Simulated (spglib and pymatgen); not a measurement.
```
CELL_PARAMETERS angstrom
      5.91449     3.41473     3.70075
     -5.91449     3.41473     3.70075
      0.00000    -6.82946     3.70075
ATOMIC_POSITIONS crystal
  Sb 0.00000 0.00000 0.00000
  Sb 0.27446 0.54488 0.12212
  Sb 0.72554 0.45512 0.87788
  Sb 0.12212 0.27446 0.54488
  Sb 0.87788 0.72554 0.45512
  Sb 0.54488 0.12212 0.27446
  Sb 0.45512 0.87788 0.72554
  Pd 0.62271 0.62271 0.62271
  Pd 0.37729 0.37729 0.37729
  Pd 0.77387 0.99881 0.65801
  Pd 0.22613 0.00119 0.34199
  Pd 0.65801 0.77387 0.99881
  Pd 0.34199 0.22613 0.00119
  Pd 0.99881 0.65801 0.77387
  Pd 0.00119 0.34199 0.22613
  Pd 0.01253 0.30978 0.85618
  Pd 0.98747 0.69022 0.14382
  Pd 0.85618 0.01253 0.30978
  Pd 0.14382 0.98747 0.69022
  Pd 0.30978 0.85618 0.01253
  Pd 0.69022 0.14382 0.98747
  Pd 0.52530 0.79097 0.33352
  Pd 0.47470 0.20903 0.66648
  Pd 0.33352 0.52530 0.79097
  Pd 0.66648 0.47470 0.20903
  Pd 0.79097 0.33352 0.52530
  Pd 0.20903 0.66648 0.47470
```

### Question
Convert this structure to an XYZ file.

### Answer

```xyz
27
Lattice="5.9145 3.4147 3.7008 -5.9145 3.4147 3.7008 0.0000 -6.8295 3.7008" Properties=species:S:1:pos:R:3 pbc="T T T"
Sb     5.9145     3.4147     3.7008
Sb    -1.5994     1.9638     3.4841
Sb     1.5994    -1.9638     7.6181
Sb    -0.9010    -2.3670     3.4841
Sb     0.9010     2.3670     7.6181
Sb     2.5004     0.4032     3.4841
Sb    -2.5004    -0.4032     7.6181
Pd     0.0000     0.0000     6.9135
Pd     0.0000     0.0000     4.1888
Pd    -1.3304     1.5594     8.9954
Pd     1.3304    -1.5594     2.1069
Pd    -0.6853    -1.9319     8.9954
Pd     0.6853     1.9319     2.1069
Pd     2.0157     0.3725     8.9954
Pd    -2.0157    -0.3725     2.1069
Pd    -1.7581    -4.7466     4.3613
Pd     1.7581     4.7466     6.7410
Pd     4.9898     0.8508     4.3613
Pd    -4.9898    -0.8508     6.7410
Pd    -3.2317     3.8959     4.3613
Pd     3.2317    -3.8959     6.7410
Pd    -1.5713     2.2169     6.1055
Pd     1.5713    -2.2169     4.9968
Pd    -1.1343    -2.4693     6.1055
Pd     1.1343     2.4693     4.9968
Pd     2.7056     0.2523     6.1055
Pd    -2.7056    -0.2523     4.9968
```

The structure is the DFT-relaxed one (GGA, GGA+U or r2SCAN) of Materials Project entry mp-30066. Analysis: spglib and pymatgen, 0.01 Å.
